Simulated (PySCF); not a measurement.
Gas-phase reaction: 5 AlH₂Cl + C₂H₃ (vinyl) + CH₂Cl + C₂Cl₄ → 5 Al(CH₃)Cl₂

Method: PySCF energies plus ideal-gas RRHO corrections (1 bar). † marks an energy on the PBE0/def2-TZVP geometry and frequencies; other levels use their own. 6-31G* has spherical d functions here. Open shells (unrestricted): C₂H₃ (vinyl) (multiplicity 2), CH₂Cl (multiplicity 2); the rest are closed-shell singlets. B3LYP is the form with VWN-RPA correlation. AlH₂Cl, CH₂Cl, Al(CH₃)Cl₂: computed as isolated molecules; such fragments, hydroxides, amides, oligomers or adducts are transient or little studied in the gas. Warning, point group unlike the PBE0 one: CH₂Cl (B3LYP/6-31G*).

r2SCAN/def2-TZVP† gives ΔH°(298 K) = -1938 kJ.

### Question
What do M06-2X/def2-TZVP†, B3LYP/6-31G*, BLYP/def2-TZVP† give?

### Answer
M06-2X/def2-TZVP†: -1999 kJ; B3LYP/6-31G*: -1870 kJ; BLYP/def2-TZVP†: -1797 kJ. For scale, ΔH°(298 K) is -1938 kJ at this level, -1950 kJ at ωB97M-V/def2-TZVP†, and runs from -1999 to -1797 kJ over the 13 levels computed.
